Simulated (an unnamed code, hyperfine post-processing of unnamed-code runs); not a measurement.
# From spin density to shift: 7Li in Na5LiMn2P2C2O14

A spin-polarised calculation (DFT, PBEsol+U, plane-wave PAW, default files (PAW set soft_2), collinear spin, scalar-relativistic; the unnamed code) with all Mn moments parallel (S = 2.5 each) puts a spin density ρ↑ − ρ↓ of 0.003347 e/Å³, counted along the moments, at one Li nucleus (2 Mn through links of 133° (2)). Take g = 2, spin-only moments and Θ = 0 K (a pure Curie law); γ/2π of 7Li is 16.5483 MHz/T.

**Task.** Find the contact field, the hyperfine constant and the contact shift at 320 K and 250 K, supposing that the crystal is a paramagnet with these local moments at both.

1. A spin density ρ_s carries a moment density μB ρ_s, and the contact field is B_c = (2μ₀/3) μB ρ_s. For 1 e/Å³ that is 7.769 T, so B_c = 0.026 T.

2. With H = A S·I summed over the ions, A = γB_c/(2πS) = 16.5483 × 0.026 / 2.5 = 0.172 MHz.

3. In a field B0 the paramagnet reaches only a fraction of saturation, M/M_sat = g μB (S + 1) B0 / [3 k_B (T − Θ)]. At 320 K this is 4.8979e-03 per tesla, or 5.73 % at 11.7 T.

4. The shift is that fraction of B_c over B0, so B0 drops out: δ = 0.026 × 4.8979e-03 × 10⁶ = 127 ppm at 320 K.

5. At 250 K it scales by (320 − Θ)/(250 − Θ) = 1.280, to 163 ppm.

6. The sign says that the spin at the nucleus is parallel to the Mn moments, as where half-filled orbitals delocalise onto the site. Over this level and the 2 others of the session's ladder with the same moment and an open gap (any hybrids aside), the field runs from 0.0216 to 0.0260 T. Orbital and pseudocontact parts are not included.

Wall times in the study that this comes from, which may hold more runs than are used here (unnamed code, Na5LiMn2P2C2O14, 26 atoms), all on 8 threads of Arm Neoverse V2, shared host:

| run | level | k-mesh | cutoff | runs | wall time |
| --- | --- | --- | --- | --- | --- |
| relaxation of atoms and fields at the nuclei | PBEsol+U, spin-polarised | 4×3×3 | 420 eV | 1 | 79 s |
| SCF and fields at the nuclei | PBEsol+U, spin-polarised | 5×4×3 | 420 eV | 4 | 46 to 60 s each |
| SCF and fields at the nuclei | LDA+U, spin-polarised | 5×4×3 | 420 eV | 1 | 45 s |
| SCF and fields at the nuclei (altered settings) | PBEsol+U, spin-polarised | 5×4×3 | 450 eV | 1 | 38 s |

[Hosts, paths, dates, database ids (printed as entryN), source tags and the programs' standing remarks are cut or masked in the printed files.]
